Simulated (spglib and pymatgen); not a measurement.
## Zr₄Si₃Sb₅: a form to analyse

```
CELL_PARAMETERS angstrom
      3.84973     0.00000     0.00000
      0.00000     3.84973     0.00000
      0.00000     0.00000    17.43562
ATOMIC_POSITIONS crystal
  Zr 0.50000 0.00000 0.37940
  Zr 0.00000 0.50000 0.62060
  Zr 0.50000 0.00000 0.87220
  Zr 0.00000 0.50000 0.12780
  Si 0.50000 0.50000 0.50000
  Si 0.00000 0.00000 0.00000
  Si 0.00000 0.00000 0.50000
  Sb 0.50000 0.00000 0.19960
  Sb 0.00000 0.50000 0.80040
  Sb 0.50000 0.00000 0.69010
  Sb 0.00000 0.50000 0.30990
  Sb 0.50000 0.50000 0.00000
```

Give the reciprocal lattice vectors (with 2π) and the volume of the Brillouin zone.

rows in 1/Å:
```
1.6321  0.0000  0.0000
0.0000  1.6321  0.0000
0.0000  0.0000  0.3604
```

Zone volume 0.9599 Å⁻³.

Reduce the Γ-centred 10×10×2 Monkhorst–Pack mesh by symmetry and time reversal: how many points are left?

42 of 200.

Coordinates from mp-1215356 of the Materials Project (computed, not measured). Analysis: spglib and pymatgen, 0.01 Å.
